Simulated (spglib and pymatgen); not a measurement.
Given:

```yaml
crystal:
  lattice:
    - [0.00000, 6.14626, 6.14626]
    - [6.14626, 0.00000, 6.14626]
    - [6.14626, 6.14626, 0.00000]
  atoms:
    - { symbol: Zr, position: [0.70655, 0.29345, 0.29345] }
    - { symbol: Zr, position: [0.29345, 0.70655, 0.70655] }
    - { symbol: Zr, position: [0.29345, 0.70655, 0.29345] }
    - { symbol: Zr, position: [0.70655, 0.29345, 0.70655] }
    - { symbol: Zr, position: [0.29345, 0.29345, 0.70655] }
    - { symbol: Zr, position: [0.70655, 0.70655, 0.29345] }
    - { symbol: Al, position: [0.33546, 0.33546, 0.33546] }
    - { symbol: Al, position: [0.66454, 0.66454, 0.66454] }
    - { symbol: Al, position: [0.00638, 0.66454, 0.66454] }
    - { symbol: Al, position: [0.99362, 0.33546, 0.33546] }
    - { symbol: Al, position: [0.33546, 0.33546, 0.99362] }
    - { symbol: Al, position: [0.66454, 0.66454, 0.00638] }
    - { symbol: Al, position: [0.66454, 0.00638, 0.66454] }
    - { symbol: Al, position: [0.33546, 0.99362, 0.33546] }
    - { symbol: Al, position: [0.11950, 0.11950, 0.11950] }
    - { symbol: Al, position: [0.88050, 0.88050, 0.88050] }
    - { symbol: Al, position: [0.35850, 0.88050, 0.88050] }
    - { symbol: Al, position: [0.64150, 0.11950, 0.11950] }
    - { symbol: Al, position: [0.11950, 0.11950, 0.64150] }
    - { symbol: Al, position: [0.88050, 0.88050, 0.35850] }
    - { symbol: Al, position: [0.88050, 0.35850, 0.88050] }
    - { symbol: Al, position: [0.11950, 0.64150, 0.11950] }
    - { symbol: Ru, position: [0.50000, 0.00000, 0.00000] }
    - { symbol: Ru, position: [0.50000, 0.00000, 0.50000] }
    - { symbol: Ru, position: [0.00000, 0.50000, 0.50000] }
    - { symbol: Ru, position: [0.00000, 0.50000, 0.00000] }
    - { symbol: Ru, position: [0.50000, 0.50000, 0.00000] }
    - { symbol: Ru, position: [0.00000, 0.00000, 0.50000] }
    - { symbol: Ru, position: [0.00000, 0.00000, 0.00000] }
```

Task: Reduce this cell to its standard setting and name the space group.

Result: Cubic, point group m-3m, Pearson symbol cF116; the primitive cell holds 29 atoms. Sites, in one of the equivalent choices of origin:

Space group Fm-3m (No. 225); a = b = c = 12.293 Å, α = β = γ = 90.00°

```
atom  site  symmetry       x       y       z
----  ----  --------  ------  ------  ------
Zr     24e      4m.m  0.0000  0.0000  0.2934
Al     32f       .3m  0.3355  0.3355  0.3355
Al     32f       .3m  0.1195  0.1195  0.1195
Ru     24d      m.mm  0.0000  0.2500  0.2500
Ru      4a      m-3m  0.0000  0.0000  0.0000
```

Structure: Materials Project mp-866136, relaxed with DFT. Worked out with spglib and pymatgen to 0.01 Å.
